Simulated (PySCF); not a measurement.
Gas-phase reaction: SiI4 + Cl2 ⇌ SiI2 + 2 ICl

Energies from PySCF (xtb for GFN2), thermal terms from the rigid-rotor harmonic-oscillator model, ideal gas at 1 bar. † marks an energy on the PBE0/def2-TZVP geometry and frequencies; other levels use their own. MP2 and CCSD(T) freeze the core. All species are closed-shell singlets. B3LYP is the form with VWN-RPA correlation. I: scalar-relativistic def2 core potential, no spin-orbit coupling. MP2 isn't extrapolated to the basis-set limit; its ΔH°(298 K) is 284.7 kJ in def2-SVP and 309.2 kJ in def2-TZVPP. CCSD(T) isn't extrapolated to the basis-set limit. The harmonic model lacks anharmonicity and excited electronic states, which grow with temperature; levels with a mode under 35 cm⁻¹ are left out. Soft modes under 120 cm⁻¹ make the harmonic entropy rough for SiI4, SiI2.

```csv
level,"ΔE electronic, kJ","ΔH°(298 K), kJ","ΔS°(298 K), J/K","ΔG°(1400 K), kJ"
B3LYP/def2-TZVP†,210,205,178,-34
CCSD(T)/def2-SVP†,249,244,178,6
GFN2-xTB,183,178,175,-56
MP2/def2-TZVPP†,314,309,178,71
PBE/def2-SVP,233,228,178,-9
ωB97M-V/def2-TZVP†,261,256,178,17
ωB97X-V/def2-TZVP†,279,273,178,35
```
ΔH° is lowest at GFN2-xTB and highest at MP2/def2-TZVPP†. No reference value is set beside these.
